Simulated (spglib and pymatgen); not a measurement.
**TePbO3: one structure**

TePbO₃: tetragonal, a = 5.3503 Å, b = 5.3503 Å, c = 11.9679 Å, α = 90.00°, β = 90.00°, γ = 90.00°.

Task: Give the spacings of the planes (-2 1 2) and (231) and the angle between them.

Result: d(-2 1 2) = 2.222 Å, d(231) = 1.473 Å, angle between normals 93.9°; both lie in the zone [-5 6 -8].

Task: Give the spacings of the planes (1 -1 1) and (1 -2 3) and the angle between them.

Result: d(1 -1 1) = 3.607 Å, d(1 -2 3) = 2.052 Å, angle between normals 21.4°; both lie in the zone [-1 -2 -1].

Task: Give the spacings of the planes (1 3 -1) and (3 0 -2) and the angle between them.

Result: d(1 3 -1) = 1.675 Å, d(3 0 -2) = 1.709 Å, angle between normals 70.1°; both lie in the zone [-6 -1 -9].

Structure: Materials Project mp-555021, relaxed with DFT. Analysis: spglib and pymatgen, 0.01 Å.
